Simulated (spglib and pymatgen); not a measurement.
Space group Pm-3m (No. 221); a = b = c = 4.744 Å, α = β = γ = 90.00°

| atom | site | symmetry | x | y | z |
|---|---|---|---|---|---|
| Pm | 1a | m-3m | 0.0000 | 0.0000 | 0.0000 |
| Sn | 3c | 4/mm.m | 0.0000 | 0.5000 | 0.5000 |

Question: Describe the stacking of atomic layers parallel to (211) and the surface mesh of an ideal cut.

Answer: Surface mesh 6.709 Å × 8.217 Å, angle 90.0°, area 55.12 Å². The stacking repeats (up to a lateral shift) every 1.937 Å. Layers (atoms within 0.1 Å grouped), per mesh:

```tsv
layer	height (Å)	atoms	gap to next (Å)
1	0.00	Sn Pm	0.97
2	0.97	Sn2	0.97
```

Coordinates from mp-862960 of the Materials Project (computed, not measured). By spglib and pymatgen, symprec 0.01 Å.
